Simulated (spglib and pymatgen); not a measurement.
Y2VO5 in C2/c

Space group C2/c (No. 15); a = 15.3892 Å, b = 6.8894 Å, c = 10.5707 Å, α = γ = 90.00°, β = 122.49°

```csv
atom,site,symmetry,x,y,z
Y,8f,1,0.1345,0.3731,0.3371
Y,8f,1,0.4675,0.2435,0.0374
V,8f,1,0.3103,0.4043,0.1844
O,8f,1,0.1930,0.3535,0.1779
O,8f,1,0.2019,0.0764,0.4522
O,8f,1,0.3859,0.2034,0.1729
O,8f,1,0.0866,0.0087,0.6319
O,8f,1,0.0162,0.4004,0.3973
```

**Question.** How many optical modes are there at Γ, of which symmetry, and which show in IR and Raman spectra?

**Answer.** Point group 2/m, 32 atoms in the primitive cell, 96 modes. Γ = 24Ag + 24Bg + 24Au + 24Bu. Acoustic: Au + 2Bu. IR active: 23Au + 22Bu. Raman active: 24Ag + 24Bg. Silent: none. (Labels as in phonopy's character tables, standard setting.)

Structure: Materials Project mp-1201610, relaxed with DFT. Analysis: spglib and pymatgen, 0.01 Å.
